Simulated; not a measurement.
## YGe structure problem

An unreduced description of a crystal follows.

```xyz
2
Lattice="0.0000 0.0000 3.5416 3.5416 3.5416 3.5416 0.0000 3.5416 3.5416" Properties=species:S:1:pos:R:3 pbc="T T T"
Ge     3.3737     5.1246     6.2491
Y      1.6029     3.3538     4.4783
```

Q: Find the space group, the conventional cell and the occupied Wyckoff positions.

A: Cubic, point group m-3m, Pearson symbol cP2, CsCl type structure; the primitive cell holds 2 atoms. Sites, in one of the equivalent choices of origin:

Space group Pm-3m (No. 221); a = 3.5416 Å, b = 3.5416 Å, c = 3.5416 Å, α = 90.00°, β = 90.00°, γ = 90.00°

```json
[
 {"atom": "Y", "site": "1a", "symmetry": "m-3m", "x": "0.0000", "y": "0.0000", "z": "0.0000"},
 {"atom": "Ge", "site": "1b", "symmetry": "m-3m", "x": "0.5000", "y": "0.5000", "z": "0.5000"}
]
```

The structure was relaxed: PBEsol, not spin-polarised, no dispersion term. The cell is a decorated prototype, which may or may not be a known phase. (spglib and pymatgen; tolerance 0.01 Å.)
